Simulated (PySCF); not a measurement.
Gas-phase reaction: SnH₃Cl + 2 SnCl₃ → 3 SnHCl + 2 Cl₂

Method: PySCF energies plus ideal-gas RRHO corrections (1 bar). † marks an energy on the PBE0/def2-TZVP geometry and frequencies; other levels use their own. MP2 freezes the core. Open shells (unrestricted): SnCl₃ (multiplicity 2); the rest are closed-shell singlets. Sn: scalar-relativistic def2 core potential, no spin-orbit coupling. SnH₃Cl, SnCl₃, SnHCl: computed as isolated molecules; such fragments, hydroxides, amides, oligomers or adducts are transient or little studied in the gas. MP2 isn't extrapolated to the basis-set limit.

PBE0/def2-QZVP† gives ΔH°(298 K) = 613 kJ.

Problem. What do MP2/def2-TZVPP†, PBE0/def2-TZVP, HF/def2-TZVP† give?

Solution. MP2/def2-TZVPP†: 635 kJ; PBE0/def2-TZVP: 615 kJ; HF/def2-TZVP†: 673 kJ. For scale, ΔH°(298 K) is 613 kJ at this level, 612 kJ at ωB97M-V/def2-TZVP†, and runs from 271 to 707 kJ over the 17 levels computed.
